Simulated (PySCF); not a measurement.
Gas-phase reaction: WO₂(OH)₂ + WCl₆ → Cl₂ + H₂ + 2 WO₂Cl₂

Energies from PySCF, thermal terms from the rigid-rotor harmonic-oscillator model, ideal gas at 1 bar. † marks an energy on the PBE0/def2-TZVP geometry and frequencies. MP2 and CCSD(T) freeze the core. All species are closed-shell singlets. W: scalar-relativistic def2 core potential, no spin-orbit coupling. MP2 isn't extrapolated to the basis-set limit. CCSD(T) isn't extrapolated to the basis-set limit. Warning, large T1 diagnostic: WCl₆, WO₂(OH)₂, WO₂Cl₂ (CCSD(T)/def2-SVP†).

```json
[
 {"level": "CCSD(T)/def2-SVP†", "ΔH°(298 K), kJ": "101"},
 {"level": "M06-2X/def2-TZVP†", "ΔH°(298 K), kJ": "108"},
 {"level": "MP2/def2-TZVPP†", "ΔH°(298 K), kJ": "___"},
 {"level": "PBE/def2-TZVP†", "ΔH°(298 K), kJ": "123"},
 {"level": "PBE0/def2-SVP†", "ΔH°(298 K), kJ": "175"},
 {"level": "r2SCAN/def2-TZVP†", "ΔH°(298 K), kJ": "___"},
 {"level": "LDA/def2-TZVP†", "ΔH°(298 K), kJ": "___"},
 {"level": "ωB97M-V/def2-TZVP†", "ΔH°(298 K), kJ": "___"}
]
```

**Question.** Complete the blanks.

**Answer.** 
- MP2/def2-TZVPP†, ΔH°(298 K), kJ: 78
- r2SCAN/def2-TZVP†, ΔH°(298 K), kJ: 155
- LDA/def2-TZVP†, ΔH°(298 K), kJ: 238
- ωB97M-V/def2-TZVP†, ΔH°(298 K), kJ: 122
